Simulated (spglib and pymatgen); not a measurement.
The cell below is in an arbitrary setting: basis, origin, orientation and order of atoms are not standard.

```xyz
30
Lattice="0.0000 0.0000 19.7139 3.9507 -6.8427 0.0000 3.9507 6.8427 0.0000" Properties=species:S:1:pos:R:3 pbc="T T T"
I      2.3390    -0.5892     0.4392
I      6.2896     1.6917     7.0960
I      6.2896     1.6917    16.9530
I      2.3390    -0.5892    13.7528
I      2.3390     3.9727    10.2962
I      2.3390     3.9727     3.8959
O      2.3390    -0.5892     8.8853
O      2.3390     3.9727    18.7422
O      2.3390     3.9727    15.1637
O      6.2896     1.6917     2.1675
O      2.3390    -0.5892     5.3068
O      6.2896     1.6917    12.0245
Rb     4.0975     4.9879    16.9530
Rb     0.3546     0.5565     3.7685
Rb     4.5311     5.2383     7.0960
Rb     4.3052    -4.0158    13.6255
Rb     6.2896    -0.5787     0.5666
Rb     2.3390    -2.8806    10.4235
Rb     4.3234     0.5565     3.7685
Rb     4.0975    -1.6045     7.0960
Rb     4.3234     0.5565    10.4235
Rb     4.3052    -4.0158     0.5666
Rb     2.3390     1.4414     7.0960
Rb     4.5311    -1.8548    16.9530
Rb     0.3546     0.5565    10.4235
Rb     4.3234     2.8269    13.6255
Rb     6.2896    -0.5787    13.6255
Rb     4.3234     2.8269     0.5666
Rb     2.3390    -2.8806     3.7685
Rb     2.3390     1.9420    16.9530
```

Question: Reduce this cell to its standard setting and name the space group.

Answer: Hexagonal, point group 6/mmm, Pearson symbol hP30; the primitive cell holds 30 atoms. Sites, in one of the equivalent choices of origin:

Space group P6₃/mmc (No. 194); a = b = 7.9013 Å, c = 19.7139 Å, α = β = 90.00°, γ = 120.00°

```csv
atom,site,symmetry,x,y,z
Rb,12k,.m.,0.3318,0.1659,0.0812
Rb,6h,mm2,0.5183,0.0366,0.2500
I,4f,3m.,0.3333,0.6667,0.0877
I,2b,-6m2,0.0000,0.0000,0.2500
O,4f,3m.,0.6667,0.3333,0.1592
O,2a,-3m.,0.0000,0.0000,0.0000
```

Structure: Materials Project mp-29019, relaxed with DFT. Analysis: spglib and pymatgen, 0.01 Å.
